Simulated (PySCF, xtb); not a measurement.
CH₆O₂Si₂, SMILES C(=O)(O)[SiH2][SiH3].

GFN2-xTB in xtb 6.7.1 at its own geometry gives an orbital gap of 3.39 eV and a dipole moment of 1.90 D.

The structure is a stationary point at ωB97X-D3(BJ)/def2-SVP. One conformer was computed; it need not be the lowest.

Problem. What does r2SCAN/def2-TZVP run with PySCF give? (An estimate is asked for; the answer gives what the named calculation found.)

Solution. gap 4.90 eV (levels -6.64 and -1.75 eV), dipole 1.49 D.
